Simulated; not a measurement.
# Se on Pt(100): change of the work function, part 2 of 4

How does Se on the hollow site change the work function of Pt(100) as the layer fills?

Plane-wave DFT, PBE, built-in PAW.

So far, work function, upper face (eV): step 2 (the clean slab) 5.66.

**3. The covered slab, k-mesh 4×4×1, coverage 0.111 ML**

System of this step: Se/Pt(100). The cell holds 37 atoms: 36 Pt and 1 Se. Cell: a = 8.316 Å, b = 8.316 Å, c = 25.702 Å, α = 90.0°, β = 90.0°, γ = 90.0°. Vacuum lies along c.

The clean slab as it ended is repeated in the plane and the adsorbate is set on one face; the cell's size fixes the coverage, and the k-mesh shrinks with it to keep the sampling density about even. Adsorbate and upper layers relax, since the dipole depends on the height.

input.yaml reads:

```yaml
crystal:
  lattice:
    - [8.3155757469, 0.0, 0.0]
    - [0.0, 8.3155757469, 0.0]
    - [0.0, 0.0, 25.7023289771]
  atoms:
    - { symbol: Pt, position: [0.1666666667, 0.1666666667, 0.3501628202] }
    - { symbol: Pt, position: [0.0, 0.0, 0.426420501] }
    - { symbol: Pt, position: [0.1666666667, 0.1666666667, 0.5044312626] }
    - { symbol: Pt, position: [0.0, 0.0, 0.581211683] }
    - { symbol: Pt, position: [0.1666666667, 0.5, 0.3501628202] }
    - { symbol: Pt, position: [0.0, 0.3333333333, 0.426420501] }
    - { symbol: Pt, position: [0.1666666667, 0.5, 0.5044312626] }
    - { symbol: Pt, position: [0.0, 0.3333333333, 0.581211683] }
    - { symbol: Pt, position: [0.1666666667, 0.8333333333, 0.3501628202] }
    - { symbol: Pt, position: [0.0, 0.6666666667, 0.426420501] }
    - { symbol: Pt, position: [0.1666666667, 0.8333333333, 0.5044312626] }
    - { symbol: Pt, position: [0.0, 0.6666666667, 0.581211683] }
    - { symbol: Pt, position: [0.5, 0.1666666667, 0.3501628202] }
    - { symbol: Pt, position: [0.3333333333, 0.0, 0.426420501] }
    - { symbol: Pt, position: [0.5, 0.1666666667, 0.5044312626] }
    - { symbol: Pt, position: [0.3333333333, 0.0, 0.581211683] }
    - { symbol: Pt, position: [0.5, 0.5, 0.3501628202] }
    - { symbol: Pt, position: [0.3333333333, 0.3333333333, 0.426420501] }
    - { symbol: Pt, position: [0.5, 0.5, 0.5044312626] }
    - { symbol: Pt, position: [0.3333333333, 0.3333333333, 0.581211683] }
    - { symbol: Pt, position: [0.5, 0.8333333333, 0.3501628202] }
    - { symbol: Pt, position: [0.3333333333, 0.6666666667, 0.426420501] }
    - { symbol: Pt, position: [0.5, 0.8333333333, 0.5044312626] }
    - { symbol: Pt, position: [0.3333333333, 0.6666666667, 0.581211683] }
    - { symbol: Pt, position: [0.8333333333, 0.1666666667, 0.3501628202] }
    - { symbol: Pt, position: [0.6666666667, 0.0, 0.426420501] }
    - { symbol: Pt, position: [0.8333333333, 0.1666666667, 0.5044312626] }
    - { symbol: Pt, position: [0.6666666667, 0.0, 0.581211683] }
    - { symbol: Pt, position: [0.8333333333, 0.5, 0.3501628202] }
    - { symbol: Pt, position: [0.6666666667, 0.3333333333, 0.426420501] }
    - { symbol: Pt, position: [0.8333333333, 0.5, 0.5044312626] }
    - { symbol: Pt, position: [0.6666666667, 0.3333333333, 0.581211683] }
    - { symbol: Pt, position: [0.8333333333, 0.8333333333, 0.3501628202] }
    - { symbol: Pt, position: [0.6666666667, 0.6666666667, 0.426420501] }
    - { symbol: Pt, position: [0.8333333333, 0.8333333333, 0.5044312626] }
    - { symbol: Pt, position: [0.6666666667, 0.6666666667, 0.581211683] }
    - { symbol: Se, position: [0.1666666667, 0.1666666667, 0.6498371798] }
kpoints:
  mp_grid: { grid: [4, 4, 1] }
hamiltonian:
  xc: pbe
scf:
  occupations: { method: fermi_dirac, width: 0.1 }
  convergence: { dr2_threshold: 1.0e-08 }
efield:
  axis: 3
  dipole_correction: true
  ramp_position: 0.97
  ramp_width: 0.06
relax:
  f_tol: 0.02
  max_steps: 60
  constraints:
    - { sites: [0, 1, 4, 5, 8, 9, 12, 13, 16, 17, 20, 21, 24, 25, 28, 29, 32, 33] }
output:
  write_potential: true
  write_density: true
  volumetric_format: npy
```

Command:

```bash
dft run input.yaml --threads 4 --pin off --max-ram 16384MiB --backend cpu --events-out ev --progress --plain --runs-dir out
```

Numbers of over 12 decimals in the logs are rounded to 6 here.

The log of the run:

```text
[...]
Crystal: 37 atoms, lattice volume = 1777.285 Å³
Basis set: ecut = 420 eV, 34613 PW (Γ), exchange–correlation on 120×120×360 points (8 copies of the dense FFT grid, shifted against one another)
Bands: 399, of which v1, the nominal top of the filled ones, is band 332 counted from 1 (331 counted from 0)
Symmetry: 8 space group operations
[...]
k-points: 6 of 16
[...]
SCF iter   1: F=—  HF=-456285.451944 eV  |F-HF|=—  |Δ(HF+E_count)|=         —  Δρ=7.30e-3  dr2=7.38e0  ethr=1.77e-3  p=0.082 e·Å  D=8.39e-3 V/Å  ΔV_dip=-0.22 eV  dr2_dipole=9.14e-1  V_vac-E_F(+/−)=4.96/5.17 eV  ⟨swp⟩=7.2  Hψ=10121  notcnv=0  defer=126
[...]
SCF iter  13: F=-456285.200162 eV  HF=-456285.200162 eV  |F-HF|=1.92e-8  |Δ(HF+E_count)|=   5.68e-8  Δρ=3.29e-7  dr2=5.13e-9  ethr=1.51e-12  p=0.151 e·Å  D=1.54e-2 V/Å  ΔV_dip=-0.40 eV  dr2_dipole=8.82e-11  V_vac-E_F(+/−)=5.27/5.67 eV  ⟨swp⟩=9.0  Hψ=14724  notcnv=0
SCF 1 converged in 13 iterations: F = -456285.200162 eV  dr2 = 5.13e-9
[...]
relax step   1: F+E_penalty+E_count = -456285.20016213 eV  Δ(F+E_penalty+E_count) = +0.000e0 eV  max|allowed force component| = 1.988e0 eV/Å  Δτ_max = 0.0000 Å  (13 SCF iters, accepted)
[...]
SCF iter  12: F=-456285.623425 eV  HF=-456285.623424 eV  |F-HF|=1.93e-8  |Δ(HF+E_count)|=   4.12e-8  Δρ=3.21e-7  dr2=6.11e-9  ethr=1.51e-12  p=0.134 e·Å  D=1.36e-2 V/Å  ΔV_dip=-0.35 eV  dr2_dipole=3.41e-11  V_vac-E_F(+/−)=5.31/5.66 eV  ⟨swp⟩=9.0  Hψ=14906  notcnv=0
SCF 2 converged in 12 iterations: F = -456285.623425 eV  dr2 = 6.11e-9
[...]
relax step   2: F+E_penalty+E_count = -456285.62342450 eV  Δ(F+E_penalty+E_count) = -4.233e-1 eV  max|allowed force component| = 4.870e-1 eV/Å  Δτ_max = 0.1966 Å  (12 SCF iters, accepted)
SCF iter   1: F=—  HF=-456285.645767 eV  |F-HF|=—  |Δ(HF+E_count)|=         —  Δρ=1.14e-3  dr2=2.11e-2  ethr=2.42e-5  p=0.134 e·Å  D=1.36e-2 V/Å  ΔV_dip=-0.35 eV  dr2_dipole=1.95e-4  V_vac-E_F(+/−)=5.32/5.67 eV  ⟨swp⟩=6.0  Hψ=6541  notcnv=0  defer=148
[...]
SCF iter  11: F=-456285.642478 eV  HF=-456285.642478 eV  |F-HF|=1.36e-8  |Δ(HF+E_count)|=   2.89e-8  Δρ=2.54e-7  dr2=2.68e-9  ethr=1.51e-12  p=0.131 e·Å  D=1.34e-2 V/Å  ΔV_dip=-0.34 eV  dr2_dipole=4.06e-11  V_vac-E_F(+/−)=5.32/5.66 eV  ⟨swp⟩=8.0  Hψ=13753  notcnv=0
SCF 3 converged in 11 iterations: F = -456285.642478 eV  dr2 = 2.68e-9
[...]
relax step   3: F+E_penalty+E_count = -456285.64247802 eV  Δ(F+E_penalty+E_count) = -1.905e-2 eV  max|allowed force component| = 7.635e-2 eV/Å  Δτ_max = 0.0474 Å  (11 SCF iters, accepted)
SCF iter   1: F=—  HF=-456285.644434 eV  |F-HF|=—  |Δ(HF+E_count)|=         —  Δρ=2.66e-4  dr2=1.67e-3  ethr=1.46e-6  p=0.131 e·Å  D=1.34e-2 V/Å  ΔV_dip=-0.34 eV  dr2_dipole=7.61e-5  V_vac-E_F(+/−)=5.32/5.66 eV  ⟨swp⟩=5.0  Hψ=5929  notcnv=0  defer=186
[...]
SCF iter   9: F=-456285.643261 eV  HF=-456285.643261 eV  |F-HF|=2.88e-8  |Δ(HF+E_count)|=   5.30e-8  Δρ=3.58e-7  dr2=4.61e-9  ethr=1.51e-12  p=0.131 e·Å  D=1.34e-2 V/Å  ΔV_dip=-0.34 eV  dr2_dipole=1.50e-11  V_vac-E_F(+/−)=5.32/5.66 eV  ⟨swp⟩=9.0  Hψ=14426  notcnv=0
SCF 4 converged in 9 iterations: F = -456285.643261 eV  dr2 = 4.61e-9
relax step   4: F+E_penalty+E_count = -456285.64326062 eV  Δ(F+E_penalty+E_count) = -7.826e-4 eV  max|allowed force component| = 6.888e-3 eV/Å  Δτ_max = 0.0086 Å  (9 SCF iters, accepted)
NSCF: frozen V_eff on 6 k-points
the search or the solves at the SCF's close seem to have found levels that the self-consistency loop had missed (the run counts 2). By its estimate they hold under 1e-12 electrons; where the run keeps them, the occupations were computed again with them
[...]
SCF converged after 9 iterations
Free energy (F): -456285.643261 eV
[...]
Internal energy: -456283.638980 eV  (E = F + TS)
E sigma→0 (E₀):  -456284.641120 eV
Entropy (-TS):   -2.004281 eV (-54.170 meV/atom)
Fermi energy:    3.481023 eV
Dipole field:    D = 0.013355 V/Å  (p = 0.131172 e·Å, saw-weighted, corrected)
Work function:   Φ+ = 5.3202 eV   Φ− = 5.6635 eV
[...]
--- Forces (eV/Å), atoms counted from 1 ---
  atom   1  Pt    -0.00000000     0.00000000    -0.09637425
  atom   2  Pt    -0.00850958    -0.00850958     0.08053245
  atom   3  Pt     0.00000000     0.00000000     0.00688767
  atom   4  Pt     0.00072958     0.00072958    -0.00409119
  atom   5  Pt     0.00000000    -0.00238199    -0.09637551
  atom   6  Pt    -0.00850958     0.00850958     0.08053245
  atom   7  Pt     0.00000000    -0.00492313     0.00386565
  atom   8  Pt     0.00072958    -0.00072958    -0.00409119
  atom   9  Pt     0.00000000     0.00238199    -0.09637551
  atom  10  Pt    -0.12486635     0.00000000     0.12922837
  atom  11  Pt     0.00000000     0.00492313     0.00386565
  atom  12  Pt    -0.00123906     0.00000000    -0.00341505
  atom  13  Pt    -0.00238199     0.00000000    -0.09637551
  atom  14  Pt     0.00850958    -0.00850958     0.08053245
  atom  15  Pt    -0.00492313     0.00000000     0.00386565
  atom  16  Pt    -0.00072958     0.00072958    -0.00409119
  atom  17  Pt    -0.02272292    -0.02272292    -0.08142887
  atom  18  Pt     0.00850958     0.00850958     0.08053245
  atom  19  Pt    -0.00414744    -0.00414744     0.00093100
  atom  20  Pt    -0.00072958    -0.00072958    -0.00409119
  atom  21  Pt    -0.02272292     0.02272292    -0.08142887
  atom  22  Pt     0.12486635     0.00000000     0.12922837
  atom  23  Pt    -0.00414744     0.00414744     0.00093100
  atom  24  Pt     0.00123906     0.00000000    -0.00341505
  atom  25  Pt     0.00238199     0.00000000    -0.09637551
  atom  26  Pt     0.00000000    -0.12486635     0.12922837
  atom  27  Pt     0.00492313     0.00000000     0.00386565
  atom  28  Pt     0.00000000    -0.00123906    -0.00341505
  atom  29  Pt     0.02272292    -0.02272292    -0.08142887
  atom  30  Pt     0.00000000     0.12486635     0.12922837
  atom  31  Pt     0.00414744    -0.00414744     0.00093100
  atom  32  Pt     0.00000000     0.00123906    -0.00341505
  atom  33  Pt     0.02272292     0.02272292    -0.08142887
  atom  34  Pt     0.00000000     0.00000000    -0.02654266
  atom  35  Pt     0.00414744     0.00414744     0.00093100
  atom  36  Pt    -0.00000000     0.00000000    -0.00021815
  atom  37  Se     0.00000000     0.00000000    -0.00076238
  max |Σ_I F_I| component: 2.24e-5 eV/Å
--- Band table (eV; the first three rows and the last of 6) ---
  k-point 0: bands = [... 328 lower, 3.1738, 3.2705, 3.3840, 3.3840, 3.4002, 3.4422, 3.4731, 3.4731, ... 63 higher]
  k-point 1: bands = [... 328 lower, 3.3519, 3.3674, 3.3892, 3.4114, 3.4621, 3.4627, 3.4852, 3.4932, ... 63 higher]
  k-point 2: bands = [... 328 lower, 3.3991, 3.4195, 3.4378, 3.4593, 3.4667, 3.4851, 3.4873, 3.4886, ... 63 higher]
  k-point 5: bands = [... 328 lower, 3.5076, 3.5165, 3.5310, 3.5310, 3.6231, 3.6390, 3.8332, 3.8332, ... 63 higher]
--- Relaxed structure (4 steps of the walk, 4 accepted, 0 SCFs on fresh bases) ---
  F+E_penalty+E_count = -456285.64326062 eV   max|allowed force component| = 6.888e-3 eV/Å
  atoms:
    - { symbol: Pt, position: [0.166667, 0.166667, 0.3501628202] }
    - { symbol: Pt, position: [1.6666659794015235e-11, 1.6666659794015235e-11, 0.426420501] }
    - { symbol: Pt, position: [0.166667, 0.166667, 0.504161] }
    - { symbol: Pt, position: [-0.00583252, -0.00583252, 0.584574] }
    - { symbol: Pt, position: [0.166667, 0.500000, 0.3501628202] }
    - { symbol: Pt, position: [1.6666659794015235e-11, 0.333333, 0.426420501] }
    - { symbol: Pt, position: [0.166667, 0.499239, 0.504545] }
    - { symbol: Pt, position: [-0.00583252, 0.339166, 0.584574] }
    - { symbol: Pt, position: [0.166667, 0.833333, 0.3501628202] }
    - { symbol: Pt, position: [1.6666659794015235e-11, 0.666667, 0.426420501] }
    - { symbol: Pt, position: [0.166667, 0.834094, 0.504545] }
    - { symbol: Pt, position: [-0.000309091, 0.666667, 0.581526] }
    - { symbol: Pt, position: [0.500000, 0.166667, 0.3501628202] }
    - { symbol: Pt, position: [0.333333, 1.6666659794015235e-11, 0.426420501] }
    - { symbol: Pt, position: [0.499239, 0.166667, 0.504545] }
    - { symbol: Pt, position: [0.339166, -0.00583252, 0.584574] }
    - { symbol: Pt, position: [0.500000, 0.500000, 0.3501628202] }
    - { symbol: Pt, position: [0.333333, 0.333333, 0.426420501] }
    - { symbol: Pt, position: [0.499118, 0.499118, 0.505025] }
    - { symbol: Pt, position: [0.339166, 0.339166, 0.584574] }
    - { symbol: Pt, position: [0.500000, 0.833333, 0.3501628202] }
    - { symbol: Pt, position: [0.333333, 0.666667, 0.426420501] }
    - { symbol: Pt, position: [0.499118, 0.834215, 0.505025] }
    - { symbol: Pt, position: [0.333642, 0.666667, 0.581526] }
    - { symbol: Pt, position: [0.833333, 0.166667, 0.3501628202] }
    - { symbol: Pt, position: [0.666667, 1.6666659794015235e-11, 0.426420501] }
    - { symbol: Pt, position: [0.834094, 0.166667, 0.504545] }
    - { symbol: Pt, position: [0.666667, -0.000309091, 0.581526] }
    - { symbol: Pt, position: [0.833333, 0.500000, 0.3501628202] }
    - { symbol: Pt, position: [0.666667, 0.333333, 0.426420501] }
    - { symbol: Pt, position: [0.834215, 0.499118, 0.505025] }
    - { symbol: Pt, position: [0.666667, 0.333642, 0.581526] }
    - { symbol: Pt, position: [0.833333, 0.833333, 0.3501628202] }
    - { symbol: Pt, position: [0.666667, 0.666667, 0.426420501] }
    - { symbol: Pt, position: [0.834215, 0.834215, 0.505025] }
    - { symbol: Pt, position: [0.666667, 0.666667, 0.581853] }
    - { symbol: Se, position: [0.166667, 0.166667, 0.640677] }
```

The job ended after 14 min (4 threads of Arm Neoverse V1, shared host; peak memory 12 GiB; 55 min of CPU time).

The steps of the relaxation:

```csv
step,energy less that of the first step (eV),largest force component (eV/Å)
1,0.0000,1.9882
2,-0.4233,0.4870
3,-0.4423,0.0763
4,-0.4431,0.0069
```

Forces are held to the 8 operations that the run works with; a distortion that breaks them can't arise in this run.

The atoms that moved most (Å):

```csv
atom,dx,dy,dz,length
Se37,0.000,0.000,-0.235,0.235
Pt4,-0.049,-0.049,0.086,0.110
Pt16,0.049,-0.049,0.086,0.110
Pt8,-0.049,0.049,0.086,0.110
Pt20,0.049,0.049,0.086,0.110
Pt19,-0.007,-0.007,0.015,0.018
Pt31,0.007,-0.007,0.015,0.018
Pt23,-0.007,0.007,0.015,0.018
```

The relaxed structure:

```xyz
37
Lattice="8.3156 0.0000 0.0000 0.0000 8.3156 0.0000 0.0000 0.0000 25.7023" Properties=species:S:1:pos:R:3
Pt    1.3859    1.3859    9.0000
Pt    0.0000    0.0000   10.9600
Pt    1.3859    1.3859   12.9581
Pt   -0.0485   -0.0485   15.0249
Pt    1.3859    4.1578    9.0000
Pt    0.0000    2.7719   10.9600
Pt    1.3859    4.1515   12.9680
Pt   -0.0485    2.8204   15.0249
Pt    1.3859    6.9296    9.0000
Pt    0.0000    5.5437   10.9600
Pt    1.3859    6.9360   12.9680
Pt   -0.0026    5.5437   14.9466
Pt    4.1578    1.3859    9.0000
Pt    2.7719    0.0000   10.9600
Pt    4.1515    1.3859   12.9680
Pt    2.8204   -0.0485   15.0249
Pt    4.1578    4.1578    9.0000
Pt    2.7719    2.7719   10.9600
Pt    4.1505    4.1505   12.9803
Pt    2.8204    2.8204   15.0249
Pt    4.1578    6.9296    9.0000
Pt    2.7719    5.5437   10.9600
Pt    4.1505    6.9370   12.9803
Pt    2.7744    5.5437   14.9466
Pt    6.9296    1.3859    9.0000
Pt    5.5437    0.0000   10.9600
Pt    6.9360    1.3859   12.9680
Pt    5.5437   -0.0026   14.9466
Pt    6.9296    4.1578    9.0000
Pt    5.5437    2.7719   10.9600
Pt    6.9370    4.1505   12.9803
Pt    5.5437    2.7744   14.9466
Pt    6.9296    6.9296    9.0000
Pt    5.5437    5.5437   10.9600
Pt    6.9370    6.9370   12.9803
Pt    5.5437    5.5437   14.9550
Se    1.3859    1.3859   16.4669
```

This step gave:

| Item | Value |
| --- | --- |
| energy at zero smearing | -456284.6411 eV |
| work function, upper face | 5.320 eV |
| work function, lower face | 5.663 eV |
| dipole along the normal | 0.1312 e·Å |
| step between the vacuum levels | -0.3433 eV |

Running mean over 1.96 Å of the planar mean; the ramp of the sawtooth is left out. Electron's electrostatic potential energy less the Fermi level against z:

```csv
z (Å),electron's electrostatic potential energy less the Fermi level (eV)
3.0,5.66
3.5,5.66
4.0,5.66
4.5,5.66
5.0,5.66
5.5,5.65
6.0,5.62
6.5,5.49
7.0,4.97
7.5,2.58
8.0,-3.02
8.5,-8.76
9.0,-11.3
9.5,-11.8
10.0,-12.0
10.5,-12.1
11.0,-12.1
11.5,-11.8
12.0,-11.6
12.5,-11.8
13.0,-12.0
13.5,-11.7
14.0,-11.4
14.5,-11.5
15.0,-11.5
15.5,-9.23
16.0,-3.78
16.5,1.54
17.0,3.92
17.5,4.67
18.0,5.07
18.5,5.26
19.0,5.31
19.5,5.32
20.0,5.32
20.5,5.32
21.0,5.32
21.5,5.32
22.0,5.32
22.5,5.32
```

The relaxation took 4 steps and lowered the energy by 0.44 eV; the largest force on the free atoms ends at 0.0069 eV/Å.

The covered face has 5.32 eV, -0.34 eV against the clean one; the bare back face has moved by +0.01 eV, a measure of how thin the slab is.

[end of part 2 of 4]

[Logs are printed without paths, hosts, clocks, repeated set-up lines and the standing remarks that a program may print on its own settings, such as how far it seeks lower states.]

[Hosts, paths, dates, database ids (printed as entryN), source tags and the programs' standing remarks are cut or masked in the printed files.]

[Maps of the electrostatic potential energy from the program leave out the sawtooth potential of an applied field or a dipole correction, so their vacuum need not be flat; planar profiles and work functions include it.]
